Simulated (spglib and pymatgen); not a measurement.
## Ce(SiNi)$_{2}$ in I4/mmm

Space group I4/mmm (No. 139); a = b = 4.0328 Å, c = 9.4510 Å, α = β = γ = 90.00°

```tsv
atom	site	symmetry	x	y	z
Ce	2a	4/mmm	0.0000	0.0000	0.0000
Si	4e	4mm	0.0000	0.0000	0.3704
Ni	4d	-4m2	0.0000	0.5000	0.2500
```

All Ni atoms are moved by 0.15 Å along [001], the rest is kept.

Task: Which space group has the crystal after this change?

Result: Tetragonal, point group 4mm (order 8, from 16), Pearson symbol tI10. Geometry alone; nothing is said of energy. Sites in one of the equivalent settings:

Space group I4mm (No. 107); a = 4.0328 Å, b = 4.0328 Å, c = 9.4510 Å, α = 90.00°, β = 90.00°, γ = 90.00°

| atom | site | symmetry | x | y | z |
|---|---|---|---|---|---|
| Ce | 2a | 4mm | 0.0000 | 0.0000 | 0.0000 |
| Si | 2a | 4mm | 0.0000 | 0.0000 | 0.6296 |
| Si | 2a | 4mm | 0.0000 | 0.0000 | 0.3704 |
| Ni | 4b | 2mm. | 0.0000 | 0.5000 | 0.2659 |

The structure is the DFT-relaxed one (GGA, GGA+U or r2SCAN) of Materials Project entry mp-4537. By spglib and pymatgen, symprec 0.01 Å.
